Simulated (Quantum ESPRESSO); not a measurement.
Field gradients of InN from the PAW reconstruction of the field gradient on a scalar-relativistic PBE ground state (a modified build of Quantum ESPRESSO, JTH datasets). The input of pw.x:

```
&CONTROL
  calculation = 'scf'
  prefix = 'x'
  pseudo_dir = './pseudo'
  outdir = './out'
  tprnfor = .true.
/
&SYSTEM
  ibrav = 0
  nat = 4
  ntyp = 2
  ecutwfc = 50
  ecutrho = 200
  occupations = 'smearing'
  smearing = 'fd'
  degauss = 0.006
  nbnd = 27
/
&ELECTRONS
  mixing_beta = 0.4
  electron_maxstep = 150
  conv_thr = 1e-10
/
ATOMIC_SPECIES
In 114.818 In.GGA_PBE-JTH.UPF
N 14.007 N.GGA_PBE-JTH.UPF
CELL_PARAMETERS angstrom
    3.550619948391     0.000000000000     0.000000000000
   -1.775309974196     3.074927074491     0.000000000000
    0.000000000000     0.000000000000     5.732560000000
ATOMIC_POSITIONS crystal
In     0.666667000000     0.333333000000     0.500480000000
In     0.333333666667     0.666666333333     0.000480000000
N      0.666667000000     0.333333000000     0.879520000000
N      0.333333666667     0.666666333333     0.379520000000
K_POINTS automatic
13 13 7 0 0 0
```
The geometry is a computed Materials Project entry, not a measured one. It is InN in P6₃mc. Stability against distortions was not tested.

Vzz is the sum of three terms, each taken along its main axis: the smooth valence density, the ions (nucleus and frozen core) with the augmentation charges of all other spheres, and the all-electron minus smooth density in the atom's own sphere. The split hangs on the datasets.  Cores are frozen. Against all-electron runs on small test molecules, this scheme's |Vzz| missed by −17 % on In. Spin–orbit coupling is left out, a limit on In.

| site | smooth valence density | ions and other spheres | own sphere | Vzz (a.u.) |
|---|---|---|---|---|
| In (atoms 1, 2) | -0.002 | 0.002 | [?] | [?] |

### Question
Complete the blanks.

### Answer

- In (atoms 1, 2), own sphere: 0.106
- In (atoms 1, 2), Vzz (a.u.): 0.106
